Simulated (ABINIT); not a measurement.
Input and output of a self-consistent single point for Na₂S (Fm-3m, 3 atoms in the cell) (ABINIT).

Method: PBE-D2, PAW (JTH v2.0 PBE PAW) (plane waves; ABINIT).

```xyz
3
Lattice="0.0000 3.2498 3.2498 3.2498 0.0000 3.2498 3.2498 3.2498 0.0000" Properties=species:S:1:pos:R:3 pbc="T T T"
Na     1.6249     1.6249     1.6249
Na     4.8747     4.8747     4.8747
S      0.0000     0.0000     0.0000
```

Reference input (self-consistent single point, DFT, PBE, plane waves, PAW (JTH v2.0 PBE PAW)): pseudos = [Na.GGA_PBE-JTH.xml, S.GGA_PBE-JTH.xml]; ecut = 816 eV; pawecutdg = 1633 eV; pawxcdev = 0; occopt = 3; tsmear = 0.05 eV; ngkpt = 8 8 8; nshiftk = 1; shiftk = 0 0 0; potentials = JTH v2.0 PBE PAW; nband = 17; kptopt = 1. This run's input differs from it in these lines:

```diff
@@ -19,2 +19,4 @@
 pawxcdev 0
+vdw_xc 5
+vdw_tol 1.0e-10
 occopt 3
```

Log, with long lists cut:

```
--- !BeginCycle
solver: {iscf: 17, nstep: 60, nline: 4, wfoptalg: 10, }
tolerances: {toldfe: 1.00E-09, }
...

     iter   Etot(hartree)      deltaE(h)  residm     nres2
 ETOT  1  -106.60185604006    -1.066E+02 2.711E-01 9.631E+00
 ETOT  2  -106.69278151546    -9.093E-02 9.657E-03 2.460E+00
 ETOT  3  -106.69118909038     1.592E-03 7.691E-04 6.854E-01
 ETOT  4  -106.69118492799     4.162E-06 3.304E-04 9.644E-02
 ETOT  5  -106.69147858382    -2.937E-04 1.366E-04 4.839E-03
   [... 2 lines left out ...]
 ETOT  8  -106.69156699490    -8.836E-07 6.504E-05 2.624E-06
 ETOT  9  -106.69156699795    -3.049E-09 5.428E-05 1.174E-08
 ETOT 10  -106.69156699815    -2.025E-10 9.791E-05 3.106E-09
 ETOT 11  -106.69156699816    -1.405E-11 7.396E-05 3.144E-10
 At SCF step   11, etot is converged :
  for the second time, diff in etot=  1.405E-11 < toldfe=  1.000E-09

 Cartesian components of stress tensor (hartree/bohr^3)
  sigma(1 1)=  8.94544090E-07  sigma(3 2)=  0.00000000E+00
  sigma(2 2)=  8.94544090E-07  sigma(3 1)=  0.00000000E+00
  sigma(3 3)=  8.94544090E-07  sigma(2 1)=  0.00000000E+00

 ----iterations are completed or convergence reached----

 reduced coordinates (array xred) for    3 atoms
       0.250000000000      0.250000000000      0.250000000000
       0.750000000000      0.750000000000      0.750000000000
       0.000000000000      0.000000000000      0.000000000000
 cartesian forces (eV/Angstrom) at end:
    1      0.00000000000000     0.00000000000000     0.00000000000000
    2     -0.00000000000000    -0.00000000000000    -0.00000000000000
   [... lines left out ...]
 Fermi (or HOMO) energy (eV) =   1.27881   Average Vxc (eV)=  -7.78784
   [... lines left out ...]
'-kT*entropy'       : -2.01887979095553E-14
total_energy        : -1.06691564215238E+02
total_energy_eV     : -2.90322510848467E+03
...

-Cartesian components of stress tensor (GPa)         [Pressure= -2.6318E-02 GPa]
- sigma(1 1)=  2.63183913E-02  sigma(3 2)=  0.00000000E+00
- sigma(2 2)=  2.63183913E-02  sigma(3 1)=  0.00000000E+00
- sigma(3 3)=  2.63183913E-02  sigma(2 1)=  0.00000000E+00

 Calculation completed.
```

The run converged in 11 iterations. Against the reference run the pressure goes from 0.74 to -0.03 GPa and the gap on the mesh stays at 2.529 eV.

The starting cell comes from a database of computed structures (which also holds hypothetical and non-ambient phases and stackings), without a prior relaxation at this level. Its lattice was rescaled by a random factor within 2.5 % of one.

Cost on one core of a shared machine: roughly 2 min.
